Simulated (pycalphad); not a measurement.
Source of the numbers: pycalphad with the COST 507 light-alloy database (1999); pressure 1 atm. The data set is of 1999 and partly superseded. Phase fractions are per mole of atoms.

Question: Give the equilibrium state of Al-8.03W (at.%) at 602 °C.

Answer: 
```
T = 875.00 K, P = 101325 Pa, N = 1 mol of atoms
G = -38996 J/mol, H = 11095 J/mol, S = 57.25 J/(mol K)  (SER reference)
chemical potentials (J/mol): Al -34833, W -86675
phase             fraction      x(Al)       x(W)
AL12W               0.9624     0.9231     0.0769
AL5W                0.0376     0.8333     0.1667
```

Question: Give the equilibrium state of Al-8.03W (at.%) at 1052 °C.

Answer: LIQUID, fraction 0.631, with 1.0 W at.%; AL4W, fraction 0.369, with 20.0 W at.%.

Database names, with the compositions (at.%) that they take in these runs: AL4W: Al 80 W 20; AL5W: Al 83 W 17; AL12W: Al 92 W 8.
